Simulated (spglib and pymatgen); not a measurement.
Lu₅Ge₃C: a form to analyse

Space group P6₃/mcm (No. 193); a = b = 8.236 Å, c = 6.277 Å, α = β = 90.00°, γ = 120.00°

```
atom  site  symmetry       x       y       z
----  ----  --------  ------  ------  ------
Lu      4d       3.2  0.3333  0.6667  0.0000
Lu      6g       m2m  0.2190  0.2190  0.7500
Ge      6g       m2m  0.4088  0.4088  0.2500
C       2b      -3.m  0.0000  0.0000  0.0000
```

Task: List the strongest reflections for Cu Kα radiation (λ = 1.54184 Å).

Result: Simulated powder pattern, Cu Kα, λ = 1.54184 Å (kinematic, ideal powder, no thermal factors, no anomalous dispersion; the 30 strongest lines at most, above 1 %, up to 2θ = 90°):

| 2θ (°) | I/Imax (%) | hkl |
|---|---|---|
| 21.58 | 11 | (1 1 -2 0) |
| 24.97 | 8.1 | (2 0 -2 0) |
| 25.88 | 7.8 | (1 1 -2 1) |
| 28.44 | 10.0 | (0002) |
| 31.13 | 40 | (1 0 -1 2) |
| 33.23 | 45 | (2 1 -3 0) |
| 35.98 | 65 | (1 1 -2 2) |
| 36.27 | 100 | (2 1 -3 1) |
| 37.84 | 18 | (3 0 -3 0) |
| 38.20 | 4.2 | (2 0 -2 2) |
| 45.87 | 4.6 | (3 1 -4 0) |
| 46.41 | 12 | (2 2 -4 1) |
| 48.01 | 7.8 | (3 0 -3 2) |
| 53.20 | 22 | (2 2 -4 2) |
| 55.60 | 30 | (2 1 -3 3) |
| 58.84 | 11 | (0004) |
| 59.38 | 20 | (4 1 -5 0) |
| 59.64 | 17 | (4 0 -4 2) |
| 63.38 | 4.8 | (2 2 -4 3) |
| 65.43 | 5.1 | (5 0 -5 0) |
| 69.28 | 11 | (2 1 -3 4) |
| 69.77 | 4.2 | (4 2 -6 0) |
| 70.19 | 11 | (3 3 -6 1) |
| 72.12 | 5.5 | (3 0 -3 4) |
| 72.83 | 20 | (5 0 -5 2) |
| 75.61 | 12 | (3 3 -6 2) |
| 83.95 | 3.7 | (4 3 -7 1) |
| 84.40 | 6.5 | (3 3 -6 3) |
| 85.28 | 9.0 | (2 1 -3 5) |
| 88.47 | 14 | (4 1 -5 4) |

The structure is the DFT-relaxed one (GGA, GGA+U or r2SCAN) of Materials Project entry mp-1105603. Worked out with spglib and pymatgen to 0.01 Å.
